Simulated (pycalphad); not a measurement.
Phase fractions of Al-0.09805Li-0.2835Cu-1.744Mg (wt.%)

CALPHAD calculation (pycalphad, COST 507 light-alloy database (1999)), 1 atm. The data set is of 1999 and partly superseded. The system is extrapolated from its subsystems; higher-order compounds may be missing. Amounts are mole fractions of atoms. Diffusion is slow at the low end, where real alloys seldom reach equilibrium.

```csv
T (°C),liquid,fcc,SPHASE,TAU
667,1.000,-,-,-
627,0.020,0.980,-,-
327,-,1.000,-,-
287,-,0.998,0.002,-
247,-,0.996,0.004,-
207,-,0.989,-,0.011
167,-,0.986,-,0.014
127,-,0.982,-,0.018
87,-,0.977,-,0.023
```

Database names, with the compositions (at.%) that they take in these runs: SPHASE: Al 50 Cu 25 Mg 25; TAU: Al 51-55 Mg 39 Cu 5-10.
